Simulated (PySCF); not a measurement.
Gas-phase reaction: vinylsilane + 4 CH₂ = (CH₃)₂SiH₂ + C₄H₆ (butadiene)

Computed with PySCF (xtb for GFN2) and rigid-rotor harmonic-oscillator thermochemistry at 1 bar. † marks an energy on the PBE0/def2-TZVP geometry and frequencies; other levels use their own. CCSD(T) freezes the core. 6-31G* has spherical d functions here. Open shells (unrestricted): CH₂ (multiplicity 3); the rest are closed-shell singlets. GFN2 has no spin-polarisation term. B3LYP is the form with VWN-RPA correlation. CCSD(T) isn't extrapolated to the basis-set limit; its ΔH°(298 K) is -1549.2 kJ in def2-SVP and -1589.2 kJ in def2-TZVPP. The harmonic model lacks anharmonicity and excited electronic states, which grow with temperature; levels with a mode under 35 cm⁻¹ are left out. Internal rotation in vinylsilane, (CH₃)₂SiH₂, C₄H₆ (butadiene) is treated as a harmonic vibration of one conformer, which makes the entropy rough.

```csv
level,"ΔE electronic, kJ","ΔH°(298 K), kJ","ΔS°(298 K), J/K","ΔG°(600 K), kJ"
B3LYP/6-31G*,-1696,-1616,-494,-1315
BLYP/def2-TZVP†,-1671,-1591,-494,-1291
CCSD(T)/def2-TZVPP†,-1669,-1589,-494,-1289
GFN2-xTB,-2244,-2161,-491,-1861
HF/6-31G*,-1157,-1070,-496,-768
PBE/def2-TZVP†,-1724,-1644,-494,-1344
PBE0/def2-QZVP†,-1681,-1601,-494,-1301
PBE0/def2-TZVP,-1682,-1602,-494,-1301
ωB97M-V/def2-TZVP†,-1720,-1640,-494,-1340
ωB97X-V/def2-TZVP†,-1741,-1661,-494,-1361
```
ΔH° is lowest at GFN2-xTB and highest at HF/6-31G*. No reference value is set beside these.
